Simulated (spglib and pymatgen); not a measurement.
An unreduced description of a crystal follows.

```xyz
14
Lattice="1.2493 -0.0319 7.8720 7.8666 2.3816 4.1415 -0.6166 7.4208 -13.3228" Properties=species:S:1:pos:R:3 pbc="T T T"
Sb     4.9965     2.9946     3.4390
Sb     1.5841     7.6671    -8.1062
Sb     5.4343     4.2319    -0.6607
Sb     1.2214     3.6510     0.0055
Sb     7.9505     7.5902     0.2987
Sb     3.7840     7.3309    -4.4215
Y      2.8219     5.1814    -2.4459
Y      6.9301     5.3043     2.0826
Y      6.6218     9.0147    -4.5788
Y      2.1973     5.1973    -6.3819
Y      4.5258     1.8063     6.4852
Y      7.8345     3.0130     4.6199
Y      5.7163     7.0914    -1.7528
Y      2.0913     2.1902     2.8379
```

What is the symmetry of this crystal? Give space group, standard cell and sites.

Cubic, point group -43m, Pearson symbol cI28; the primitive cell holds 14 atoms. Sites, in one of the equivalent choices of origin:

Space group I-43d (No. 220); a = 9.204 Å, b = 9.204 Å, c = 9.204 Å, α = 90.00°, β = 90.00°, γ = 90.00°

| atom | site | symmetry | x | y | z |
|---|---|---|---|---|---|
| Y | 16c | .3. | 0.1782 | 0.1782 | 0.1782 |
| Sb | 12b | -4.. | 0.1250 | 0.5000 | 0.2500 |

The structure is the DFT-relaxed one (GGA, GGA+U or r2SCAN) of Materials Project entry mp-568320. (spglib and pymatgen; tolerance 0.01 Å.)
